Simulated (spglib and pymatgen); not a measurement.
**SrIn$_{4}$Pd: one structure**

Space group Cmcm (No. 63); a = 4.5954 Å, b = 17.1908 Å, c = 7.5225 Å, α = β = γ = 90.00°

```
atom  site  symmetry       x       y       z
----  ----  --------  ------  ------  ------
Sr      4c       m2m  0.0000  0.1238  0.2500
In      8f       m..  0.0000  0.3153  0.0510
In      4b     2/m..  0.0000  0.5000  0.0000
In      4c       m2m  0.0000  0.0694  0.7500
Pd      4c       m2m  0.0000  0.2251  0.7500
```

**Question.** List the strongest reflections for Cu Kα radiation (λ = 1.54184 Å).

**Answer.** Simulated powder pattern, Cu Kα, λ = 1.54184 Å (kinematic, ideal powder, no thermal factors, no anomalous dispersion; the 30 strongest lines at most, above 1 %, up to 2θ = 90°):

```csv
2θ (°),d (Å),I/Imax (%),hkl
10.29,8.595,12,(020)
15.65,5.661,15,(021)
31.17,2.870,100,(112)
31.61,2.830,5.1,(042)
32.52,2.753,45,(150)
33.47,2.678,23,(061)
34.56,2.595,10,(132)
34.70,2.585,38,(151)
39.21,2.298,41,(200)
39.54,2.279,34,(062)
40.61,2.221,18,(152)
41.35,2.183,24,(113)
41.70,2.166,16,(043)+(170)
48.40,1.881,12,(004)
52.48,1.744,12,(261)
56.11,1.639,5.7,(173)
56.90,1.618,23,(262)
58.57,1.576,6.4,(243)
59.53,1.553,5.7,(154)
62.80,1.480,11,(1 11 0)
63.97,1.455,10,(204)
64.60,1.443,6.7,(193)
65.76,1.420,6.2,(174)+(045)
66.08,1.414,11,(312)
66.87,1.399,5.3,(350)
68.17,1.376,4.9,(351)
71.46,1.320,7.0,(155)
83.05,1.163,4.6,(1 11 4)
83.98,1.152,5.7,(265)
89.62,1.094,5.5,(2 12 3)
```

Structure: Materials Project mp-19991, relaxed with DFT. By spglib and pymatgen, symprec 0.01 Å.
